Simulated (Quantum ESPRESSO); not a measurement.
Worked example: self-consistent single point of a (100) slab of GaN (cut from a parent of space group no. 216; 12 atoms in the cell) in Quantum ESPRESSO.

Method of the run: PBE, GBRV 1.5 ultrasoft (PBE) pseudopotentials (plane waves; Quantum ESPRESSO 7.5).

```
CELL_PARAMETERS angstrom
      3.18693     0.00000     0.00000
      0.00000     3.18693     0.00000
      0.00000     0.00000    26.39420
ATOMIC_POSITIONS crystal
  Ga 0.00000 0.00000 0.39328
  Ga 0.50000 0.50000 0.30790
  Ga 0.00000 0.00000 0.56403
  Ga 0.50000 0.50000 0.47865
  Ga 0.00000 0.00000 0.73479
  Ga 0.50000 0.50000 0.64941
  N  0.00000 0.50000 0.26521
  N  0.50000 0.00000 0.35059
  N  0.00000 0.50000 0.43597
  N  0.50000 0.00000 0.52135
  N  0.00000 0.50000 0.60672
  N  0.50000 0.00000 0.69210
```

Reference input (self-consistent single point, DFT, PBE, plane waves, GBRV 1.5 ultrasoft (PBE) pseudopotentials): ecutwfc = 50 Ry; ecutrho = 250 Ry; occupations = smearing; smearing = fermi-dirac; degauss = 0.0073499 Ry; mixing_mode = local-TF; potentials = {Ga: ga_pbe_v1.4.uspp.F.UPF, N: n_pbe_v1.2.uspp.F.UPF}; K_POINTS = automatic 7 7 1 0 0 0; conv_thr = 1e-10 Ry; mixing_beta = 0.5. This run's input differs from it in these lines:

```diff
@@ -19,3 +19,3 @@
   smearing = 'fermi-dirac',
-  degauss = 0.0073499,
+  degauss = 0.02205,
 /
@@ -43,3 +43,3 @@
 K_POINTS {automatic}
-7 7 1  0 0 0
+8 8 1  0 0 0
```

Log, with long lists cut:

```
     Self-consistent Calculation

     iteration #  1     ecut=    50.00 Ry     beta= 0.50

     negative rho (up, down):  1.274E-01 0.000E+00

     total energy              =   -2589.23150479 Ry
     estimated scf accuracy    <     392.40807400 Ry

     iteration #  2     ecut=    50.00 Ry     beta= 0.50

     negative rho (up, down):  9.330E-02 0.000E+00

     total energy              =   -2613.04458045 Ry
     estimated scf accuracy    <       9.16074780 Ry

     iteration #  3     ecut=    50.00 Ry     beta= 0.50

     negative rho (up, down):  7.378E-02 0.000E+00

     total energy              =   -2613.04718278 Ry
     estimated scf accuracy    <       1.88151014 Ry

   [... 18 blocks of this kind left out ...]

     iteration # 22     ecut=    50.00 Ry     beta= 0.50

     negative rho (up, down):  4.468E-04 0.000E+00

     total energy              =   -2612.93943316 Ry
     estimated scf accuracy    <          1.1E-10 Ry

     iteration # 23     ecut=    50.00 Ry     beta= 0.50

     negative rho (up, down):  4.471E-04 0.000E+00
     End of self-consistent calculation

     the Fermi energy is     2.8906 ev

!    total energy              =   -2612.93943316 Ry
     estimated scf accuracy    <          2.6E-11 Ry
     smearing contrib. (-TS)   =      -0.06969854 Ry
     internal energy E=F+TS    =   -2612.86973462 Ry

     convergence has been achieved in  23 iterations

     negative rho (up, down):  4.471E-04 0.000E+00

     Forces acting on atoms (cartesian axes, Ry/au):

     atom    1 type  1   force =     0.00000000    0.00000000   -0.01582821
     atom    2 type  1   force =     0.00000000    0.00000000   -0.07162825
     atom    3 type  1   force =     0.00000000    0.00000000   -0.00671728
     atom    4 type  1   force =     0.00000000    0.00000000   -0.00887426
     atom    5 type  1   force =     0.00000000    0.00000000    0.03789135
   [... lines left out ...]
     Total force =     0.099561     Total SCF correction =     0.000030
   [... lines left out ...]

     negative rho (up, down):  4.471E-04 0.000E+00
          total   stress  (Ry/bohr**3)                   (kbar)     P=       20.90
   0.00017992   0.00000000   0.00000000           26.47        0.00        0.00
   0.00000000   0.00009902   0.00000000            0.00       14.57        0.00
   0.00000000   0.00000000   0.00014724            0.00        0.00       21.66

   JOB DONE.
```

The run converged in 23 iterations. Against the reference run the free energy falls by 40.7 meV/atom and the largest force goes from 1.788 to 1.842 eV/Å. The full log also holds: “c_bands:  1 eigenvalues not converged”.

The starting cell comes from a database of computed structures (which also holds hypothetical and non-ambient phases and stackings), without a prior relaxation at this level. The slab is cut from that crystal, and its faces are unrelaxed. Spin polarisation is off, though cut faces can carry moments; the slab shows no gap. The two faces of this cut differ, and no dipole correction was used. Forces in this geometry exceed 1 eV/Å.

Cost on one core of a shared machine: roughly 7 min.
